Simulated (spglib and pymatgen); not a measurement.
LiBH$_{4}$ in P6₃mc

Space group P6₃mc (No. 186); a = b = 4.180 Å, c = 6.710 Å, α = β = 90.00°, γ = 120.00°

```
atom  site  symmetry       x       y       z
----  ----  --------  ------  ------  ------
Li      2b       3m.  0.3333  0.6667  0.0059
B       2b       3m.  0.6667  0.3333  0.0578
H       2b       3m.  0.3333  0.6667  0.3763
H       6c       .m.  0.3493  0.1747  0.1183
```

In the conventional cell, repeated periodically, the H atom at (0.3493, 0.1747, 0.1183) of the first cell is removed; no atom relaxes.

Problem. Which space group has the crystal after this change?

Solution. Monoclinic, point group m (order 2, from 12), Pearson symbol mS22. Sites in one of the equivalent settings:

Space group Cm (No. 8); a = 7.2400 Å, b = 4.1800 Å, c = 6.7099 Å, α = 90.00°, β = 90.00°, γ = 90.00°

```json
[
 {"atom": "Li", "site": "2a", "symmetry": "m", "x": "0.1667", "y": "0.5000", "z": "0.0059"},
 {"atom": "Li", "site": "2a", "symmetry": "m", "x": "0.3333", "y": "0.0000", "z": "0.5059"},
 {"atom": "B", "site": "2a", "symmetry": "m", "x": "0.1667", "y": "0.5000", "z": "0.5578"},
 {"atom": "B", "site": "2a", "symmetry": "m", "x": "0.3333", "y": "0.0000", "z": "0.0578"},
 {"atom": "H", "site": "2a", "symmetry": "m", "x": "0.1667", "y": "0.5000", "z": "0.3763"},
 {"atom": "H", "site": "2a", "symmetry": "m", "x": "0.3333", "y": "0.0000", "z": "0.8763"},
 {"atom": "H", "site": "4b", "symmetry": "1", "x": "0.0873", "y": "0.2620", "z": "0.6183"},
 {"atom": "H", "site": "4b", "symmetry": "1", "x": "0.4127", "y": "0.2380", "z": "0.1183"},
 {"atom": "H", "site": "2a", "symmetry": "m", "x": "0.3253", "y": "0.5000", "z": "0.6183"}
]
```

The structure is the DFT-relaxed one (GGA, GGA+U or r2SCAN) of Materials Project entry mp-644223. (spglib and pymatgen; tolerance 0.01 Å.)
